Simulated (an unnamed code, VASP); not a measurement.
# PtSeO: VASP beside the unnamed code, part 2 of 2

One calculation is typed for both programs; each brings its own data sets. How far apart do they land? Of the first pair: The structure shown is the start of the unnamed-code relaxation below; VASP solves that cell, so the two are compared at the walk's first step.

VASP 6.6.1 and the unnamed code.

So far: Set-up; the unnamed code: relaxation, RPBE; VASP: single point, RPBE, start cell, pair 1.

## (3) VASP: single point, RPBE, start cell, pair 1 (continued)

Level of this step: RPBE; plane waves and PAW (Pt, Se, O) (VASP).

Numbers of over 12 decimals in the logs are rounded to 6 here.

OUTCAR, selected parts (step 3):

```text
ion  position               nearest neighbor table
   1  0.333  0.667  0.324-   3 2.21   3 2.21   3 2.21   2 2.27   2 2.27   2 2.27
   2  0.000  0.000  0.367-   1 2.27   1 2.27   1 2.27
   3  0.667  0.333  0.286-   1 2.21   1 2.21   1 2.21

  LATTYP: Found a hexagonal cell.
 ALAT       =     3.3244360000
 C/A-ratio  =     8.5401078559

 Subroutine GETGRP returns: Found  6 space group operations
 (whereof  6 operations were pure point group operations)

The static configuration has the point symmetry C_3v.

 Found     10 irreducible k-points:

   k-points           NKPTS =     10   k-points in BZ     NKDIM =     10   number of bands    NBANDS=     17

   dimension x,y,z NGX =    28 NGY =   28 NGZ =  216
   dimension x,y,z NGXF=    56 NGYF=   56 NGZF=  432

   ENCUT  =  520.0 eV  38.22 Ry    6.18 a.u.   6.18  6.18 52.79*2*pi/ulx,y,z

   NELECT =      22.0000    total number of electrons

 k-points in reciprocal lattice and weights: Automatic mesh
   0.00000000  0.00000000  0.00000000       0.016
   0.12500000  0.00000000  0.00000000       0.094
   0.25000000  0.00000000  0.00000000       0.094
   0.37500000  0.00000000  0.00000000       0.094
   0.50000000  0.00000000  0.00000000       0.047
   0.12500000  0.12500000  0.00000000       0.094
   0.25000000  0.12500000  0.00000000       0.188
   0.37500000  0.12500000  0.00000000       0.188
   0.25000000  0.25000000  0.00000000       0.094
   0.37500000  0.25000000  0.00000000       0.094

 dipolmoment           0.000000      0.000000     -0.162163 electrons x Angstroem

 average (electrostatic) potential at core
       1 -79.0524       2 -63.4275       3 -78.8682

 E-fermi :  -3.6916

 k-point     1 :       0.0000    0.0000    0.0000
  band No.  band energies     occupation
    ...
      7      -7.6689      2.00000
      8      -5.9115      2.00000
      9      -5.1083      2.00000
     10      -5.1083      2.00000
     11      -4.9620      2.00000
     12      -0.5894      0.00000
     13      -0.5894      0.00000
     14      -0.3372      0.00000
     15       0.7831      0.00000
     16       1.3581      0.00000
    ...

 k-point     2 :       0.1250    0.0000    0.0000
  band No.  band energies     occupation
    ...
      7      -7.8509      2.00000
      8      -6.1738      2.00000
      9      -5.3304      2.00000
     10      -4.9711      2.00000
     11      -4.5453      2.00000
     12      -1.5835      0.00000
     13      -0.8329      0.00000
     14       0.0369      0.00000
     15       1.0959      0.00000
     16       1.7472      0.00000
    ...

 k-point     3 :       0.2500    0.0000    0.0000
  band No.  band energies     occupation
    ...
      7      -8.0074      2.00000
      8      -6.5858      2.00000
      9      -5.2450      2.00000
     10      -4.9998      2.00000
     11      -4.5641      2.00000
     12      -2.6563      0.00000
     13      -1.1664      0.00000
     14       0.9292      0.00000
     15       1.9707      0.00000
     16       2.7328      0.00000
    ...

  Total        8.1919587      8.1919585      4.2507482     -0.0000000      0.0000000      0.0000000
  in kB       48.3003663     48.3003653     25.0627114     -0.0000000      0.0000000      0.0000000
  external PRESSURE =      40.5544810 kB  Pullay stress =       0.0000000 kB

  energy-cutoff  :      520.00
  volume of cell :      271.74
      direct lattice vectors                 reciprocal lattice vectors
     3.324436000  0.000000000  0.000000000     0.300802903  0.173668639  0.000000000
    -1.662218000  2.879046000  0.000000000     0.000000000  0.347337278  0.000000000
     0.000000000  0.000000000 28.391042000     0.000000000  0.000000000  0.035222378

 POSITION                                       TOTAL-FORCE (eV/Angst)
 -----------------------------------------------------------------------------------
     -0.00000      1.91936      9.21208        -0.000000      0.000000     -4.253498
      0.00000      0.00000     10.41914         0.000000     -0.000000      3.880022
      1.66222      0.95968      8.12362         0.000000     -0.000000      0.373476
 -----------------------------------------------------------------------------------
    total drift:                                0.000000      0.000001     -0.000308

  FREE ENERGIE OF THE ION-ELECTRON SYSTEM (eV)
  ---------------------------------------------------
  free  energy   TOTEN  =       -13.4277519121 eV

  energy  without entropy=      -13.4277518411  energy(sigma->0) =      -13.42775188

 vacuum level on the upper side and lower side of the slab         0.521         3.587

 total charge
# of ion       s       p       d       tot
------------------------------------------
    1        0.730   0.809   8.078   9.617
    2        1.472   2.413   0.138   4.024
    3        1.595   3.258   0.000   4.853
--------------------------------------------------
tot          3.797   6.481   8.216  18.493

[... 3 further parts left out ...]
```

## (4) Side by side

Known differences besides the potentials themselves: the unnamed code cuts the interaction across the vacuum, VASP repeats the sheet with a dipole correction (LDIPOL); the data sets hold 40 valence electrons in the unnamed code (on its default PAW (the set named soft_2) files) and 22 in VASP; the cutoff is 420 eV in the unnamed code and 520 eV in VASP; the unnamed code makes its cores anew for this functional, VASP keeps those of its PBE data sets. Total energies have different zeros and are not compared.

Forces (eV/Å; atoms numbered as in POSCAR):

```csv
atom,"unnamed code x, y, z","VASP x, y, z"
Pt1,"0.000, 0.000, -4.205","0.000, 0.000, -4.253"
Se2,"0.000, 0.000, 3.831","0.000, 0.000, 3.880"
O3,"0.000, 0.000, 0.375","0.000, 0.000, 0.373"
```

The forces differ by 23 meV/Å r.m.s., which is 1.2 % of the r.m.s. force of 1.923 eV/Å (both taken over all components). Where the cell holds vacuum, a pressure given here is an average over it and none of the material.

## (5) the unnamed code: relaxation, RPBE

This run makes the geometry at which the two programs are then compared.

The structure compared here is the end of the unnamed-code relaxation.

This is the run of step 2 again, met here at its other cell.

## (6) VASP: single point, RPBE, relaxed cell, pair 2

The same cell, functional, mesh and smearing now go to VASP, with its own data sets.

INCAR

```
SYSTEM = PtSeO
PREC = Accurate
ENCUT = 520
EDIFF = 1E-06
NELM = 120
ISMEAR = -1
SIGMA = 0.05
LREAL = .FALSE.
ALGO = Normal
GGA = RP
NBANDS = 17
LASPH = .TRUE.
LORBIT = 11
LWAVE = .FALSE.
LCHARG = .FALSE.
ISIF = 2
LDIPOL = .TRUE.
IDIPOL = 3
DIPOL = 0.5 0.5 0.326
LVHAR = .TRUE.
GGA_COMPAT = .FALSE.
EFERMI = MIDGAP
NELMDL = -8
```

POSCAR

```
PtSeO
1.0
    3.5096272879     -0.0000000031      0.0000000000
   -1.7548136413      3.0394263907      0.0000000000
    0.0000000000      0.0000000000     28.3910424507
Pt Se O
1 1 1
Direct
    0.3333333333      0.6666666667      0.3217946778
    0.0000000000      0.0000000000      0.3675778935
    0.6666666667      0.3333333333      0.2882187583
```

KPOINTS

```
Automatic mesh
0
Gamma
8 8 1
0 0 0
```

Potentials, in the order of the species: Pt, Se and O (PBE family, release 64).

Run with:

```
$ mpirun -np 1 vasp_std
```

What it wrote:

```text
[banner, memory and clock lines left out]
running    1 mpi-ranks, on    1 nodes
[...]
[... a notice as in an earlier step ...]

 LDA part: xc-table for (Slater+PW92), standard interpolation
 POSCAR, INCAR and KPOINTS ok, starting setup
[...]
entering main loop
       N       E                     dE             d eps       ncg     rms          rms(c)
DAV:   1     0.187230682137E+03    0.18723E+03   -0.71895E+03   340   0.916E+02
DAV:   2     0.740571155439E+01   -0.17982E+03   -0.16950E+03   577   0.177E+02
DAV:   3    -0.168006322182E+02   -0.24206E+02   -0.23975E+02   424   0.855E+01
DAV:   4    -0.172719699417E+02   -0.47134E+00   -0.47024E+00   459   0.138E+01
[...]
DAV:  23    -0.140346686536E+02   -0.62620E-05   -0.38440E-07   337   0.247E-03    0.965E-04
DAV:  24    -0.140346748405E+02   -0.61869E-05   -0.43589E-07   320   0.339E-03    0.761E-04
DAV:  25    -0.140346756531E+02   -0.81263E-06   -0.66691E-08   307   0.137E-03
   1 F= -.14034676E+02 E0= -.14034670E+02  d E =-.106577E-04
```

Hardware: 1 MPI rank of Intel Xeon Platinum 8375C at 2.90GHz (Ice Lake), shared host.

Parts of OUTCAR (step 6):

```text
  Total        0.0125626      0.0125626     -0.0186979     -0.0000000      0.0000000      0.0000000
  in kB        0.0664591      0.0664591     -0.0989167     -0.0000000      0.0000000      0.0000000
  external PRESSURE =       0.0113339 kB  Pullay stress =       0.0000000 kB

 POSITION                                       TOTAL-FORCE (eV/Angst)
 -----------------------------------------------------------------------------------
      0.00000      2.02628      9.13609        -0.000000      0.000000     -0.020231
      0.00000      0.00000     10.43592        -0.000000      0.000000      0.013184
      1.75481      1.01314      8.18283         0.000000     -0.000000      0.007047
 -----------------------------------------------------------------------------------
    total drift:                               -0.000000      0.000000      0.000004

  FREE ENERGIE OF THE ION-ELECTRON SYSTEM (eV)
  ---------------------------------------------------
  free  energy   TOTEN  =       -14.0346756531 eV

  energy  without entropy=      -14.0346649955  energy(sigma->0) =      -14.03467032

[... 1 part as in an earlier step ...]

[... 2 further parts left out ...]
[key lines of the parts left out:]
E-fermi :  -3.8629
```

## (7) Differences

What differs besides the data sets and the points named for the pairs above, as far as they apply: the data sets hold 40 valence electrons in the unnamed code (on its default PAW (the set named soft_2) files) and 22 in VASP. Total energies have different zeros and are not compared.

Both answers:

```csv
quantity,unnamed code,VASP,difference
gap on the k mesh (eV),1.028,1.018,+0.010
```

The largest component of a force difference here is 15 meV/Å. A gap on the mesh is an upper bound, since the band edges may lie between its points; neither run holds spin-orbit coupling, which can move the band edges of a compound of Pt. Where the cell holds vacuum, a pressure given here is an average over it and none of the material.

## (8) What came out

| Property | Result |
| --- | --- |
| r.m.s. force difference (single point, RPBE, start cell, pair 1) | 1.2 % of the r.m.s. force |
| difference in gap on the k mesh (single point, RPBE, relaxed cell, pair 2) | 0.010 eV |
| r.m.s. force difference (single point, RPBE, relaxed cell, pair 2) | 6.5 meV/Å |

The r.m.s. force difference is 6.5 meV/Å (single point, RPBE, relaxed cell, pair 2), within the 12 meV/Å picked in this series as the mark of a large difference. The data sets hold unlike numbers of valence electrons (40 in the unnamed code and 22 in VASP), so part of the differences may come from the potentials. How closely two codes agree says nothing of how well the functional describes the real material.

[Lines on the potential files, build, host, timing and source positions are cut from VASP's logs without a mark.]

[Logs are printed without paths, hosts, clocks, repeated set-up lines and the standing remarks that a program may print on its own settings, such as how far it seeks lower states.]

[Hosts, paths, dates, database ids (printed as entryN), source tags and the programs' standing remarks are cut or masked in the printed files.]

[VASP runs that did not converge can be left out without a line of their own.]
